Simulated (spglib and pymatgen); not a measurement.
Simulated powder pattern, Cu Kα1, λ = 1.54056 Å (kinematic, ideal powder, no thermal factors, no anomalous dispersion; the 14 strongest lines at most, above 1 %, up to 2θ = 90°):

| 2θ (°) | I/Imax (%) |
|---|---|
| 11.50 | 35 |
| 19.98 | 14 |
| 28.40 | 29 |
| 30.73 | 42 |
| 32.91 | 100 |
| 38.80 | 22 |
| 47.24 | 64 |
| 56.04 | 11 |
| 58.77 | 20 |
| 62.72 | 16 |
| 67.79 | 13 |
| 69.03 | 8.5 |
| 78.61 | 22 |
| 87.88 | 16 |

**Question.** Which structure gives this pattern?
A) Y(BO2)3, C2/c (No. 15), a = 9.6269 Å, b = 8.0453 Å, c = 6.1409 Å, α = γ = 90.00°, β = 126.18°
B) Y2(B2Rh3)3, P6/mmm (No. 191), a = b = 5.5738 Å, c = 8.5200 Å, α = β = 90.00°, γ = 120.00°
C) Y3BCl3, I4₁32 (No. 214), a = b = c = 10.8760 Å, α = β = γ = 90.00°
D) Y3(B3Os4)2, Fmmm (No. 69), a = 5.5252 Å, b = 9.5793 Å, c = 17.6825 Å, α = β = γ = 90.00°

**Answer.** C, Y3BCl3, I4₁32 (No. 214), a = b = c = 10.8760 Å, α = β = γ = 90.00°

Other candidates: Y3(B3Os4)2, DFT-relaxed, Materials Project mp-571209; Y2(B2Rh3)3, DFT-relaxed, Materials Project mp-1216181; Y(BO2)3, DFT-relaxed, Materials Project mp-754903.

Coordinates from mp-1207798 of the Materials Project (computed, not measured). Analysis: spglib and pymatgen, 0.01 Å.
